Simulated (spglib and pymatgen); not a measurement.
**TiS2 structure problem**

```yaml
crystal:
  lattice:
    - [2.96575, -1.71219, 0.00000]
    - [2.96575, 1.71219, 0.00000]
    - [-2.22220, 0.00000, 17.40577]
  atoms:
    - { symbol: Ti, position: [0.43625, 0.43625, 0.82913] }
    - { symbol: Ti, position: [0.56375, 0.56375, 0.17087] }
    - { symbol: S, position: [0.07207, 0.07207, 0.74846] }
    - { symbol: S, position: [0.92793, 0.92793, 0.25154] }
    - { symbol: S, position: [0.79919, 0.79919, 0.90962] }
    - { symbol: S, position: [0.20081, 0.20081, 0.09038] }
```

Q: Give the reciprocal lattice vectors (with 2π) and the volume of the Brillouin zone.

A: rows in 1/Å:
```
 1.0593  -1.8348   0.1352
 1.0593   1.8348   0.1352
 0.0000   0.0000   0.3610
```

Zone volume 1.403 Å⁻³.

Q: How many irreducible k-points remain of a Γ-centred 16×16×1 mesh, with time reversal?

A: 73 of 256.

Structure: Materials Project mp-1077263, relaxed with DFT. By spglib and pymatgen, symprec 0.01 Å.
